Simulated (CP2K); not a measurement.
A self-consistent single point of a (001) slab of Zr (cut from a parent of space group no. 194; 2 atoms in the cell) with CP2K.

Method: PBE, GPW, DZVP-MOLOPT-SR-GTH basis, GTH-PBE potentials (GTH_POTENTIALS) (CP2K).

The change in words: vacuum of 20 angstrom (first run: 14 Å); SURFACE_DIPOLE_CORRECTION: default → T. Reference geometry:
```yaml
crystal:
  lattice:
    - [3.24615, 0.00000, 0.00000]
    - [-1.62308, 2.81125, 0.00000]
    - [0.00000, 0.00000, 16.58780]
  atoms:
    - { symbol: Zr, position: [0.66667, 0.33333, 0.42200] }
    - { symbol: Zr, position: [0.33333, 0.66667, 0.57800] }
```

Reference input (self-consistent single point, DFT PBE, GPW, DZVP-MOLOPT-SR-GTH basis, GTH-PBE potentials (GTH_POTENTIALS)): CUTOFF = 500 Ry; REL_CUTOFF = 50 Ry; SMEAR/METHOD = FERMI_DIRAC; ELECTRONIC_TEMPERATURE = 1160.45 K; KPOINTS/SCHEME = MONKHORST-PACK 5 5 1; XC_FUNCTIONAL = PBE; Zr/BASIS_SET = DZVP-MOLOPT-SR-GTH-q12; Zr/POTENTIAL = GTH-PBE-q12; METHOD = GPW; EPS_DEFAULT = 1e-10; NGRIDS = 5; SCF_GUESS = ATOMIC. This run's input differs from it in these lines:

```diff
@@ -11,2 +11,4 @@
     POTENTIAL_FILE_NAME GTH_POTENTIALS
+    SURFACE_DIPOLE_CORRECTION T
+    SURF_DIP_DIR Z
     &QS
@@ -65,3 +67,3 @@
       B -1.62307500 2.81124800 0.00000000
-      C 0.00000000 0.00000000 16.58780000
+      C 0.00000000 0.00000000 22.58779600
       PERIODIC XYZ
@@ -69,4 +71,4 @@
     &COORD
-      Zr       1.62307662     0.93708173     7.00000184
-      Zr      -0.00000162     1.87416627     9.58779816
+      Zr       1.62307662     0.93708173    10.00000128
+      Zr      -0.00000162     1.87416627    12.58779472
     &END COORD
```

Output, abridged:

```
 SCF WAVEFUNCTION OPTIMIZATION

  Step     Update method      Time    Convergence         Total energy    Change
     1 NoMix/Diag. 0.30E+00      -     2.15822146       -94.5904562878 -9.46E+01
     2 Broy./Diag. 0.30E+00      -     0.01940111       -94.2860178727  3.04E-01
     3 Broy./Diag. 0.30E+00      -     0.12666339       -94.0456874514  2.40E-01
     4 Broy./Diag. 0.30E+00      -     0.12147496       -94.1639655395 -1.18E-01
     5 Broy./Diag. 0.30E+00      -     0.09543415       -94.2076410259 -4.37E-02
     6 Broy./Diag. 0.30E+00      -     0.09564752       -94.1391421568  6.85E-02
   [... 90 lines left out ...]
    97 Broy./Diag. 0.30E+00      -     0.00302908       -94.1738133612  3.61E-05
    98 Broy./Diag. 0.30E+00      -     0.00195540       -94.1737870572  2.63E-05
    99 Broy./Diag. 0.30E+00      -     0.00013677       -94.1738325770 -4.55E-05
   100 Broy./Diag. 0.30E+00      -     0.00003959       -94.1738379354 -5.36E-06
  Leaving inner SCF loop after reaching   100 steps.

  Total dipole moment perpendicular to
  the slab [electrons-Angstroem]:               0.0008737125

  Overlap energy of the core charge distribution:               0.00000000000000
  Self energy of the core charge distribution:               -172.85808517207855
   [... lines left out ...]
  Fermi energy:                                                -0.02256073559482
  Total energy:                                               -94.17383793536177
   [... lines left out ...]
 *  /   \                                                                      *
 * [ABORT]                                                                     *
 *  \___/     SCF run NOT converged. To continue the calculation regardless,   *
 *    |             please set the keyword IGNORE_CONVERGENCE_FAILURE.         *
 *  O/|                                                                        *
 * /| |                                                                        *
 * / \                                                            qs_scf.F:702 *
 *******************************************************************************

 ===== Routine Calling Stack =====

            4 scf_env_do_scf
            3 qs_energies
            2 qs_forces
            1 CP2K
Abort(1) on node 0 (rank 0 in comm 0): application called MPI_Abort(MPI_COMM_WORLD, 1) - process 0
```

The run ended unconverged after 100 iterations. 

The starting cell has typed, rounded lattice constants, without a prior relaxation at this level. The slab is cut from that crystal, and its faces are unrelaxed. Its lattice was rescaled by up to half a per cent. Values carry the incompleteness of an atom-centred basis.

Cost on one core of a shared machine: roughly 3 min.
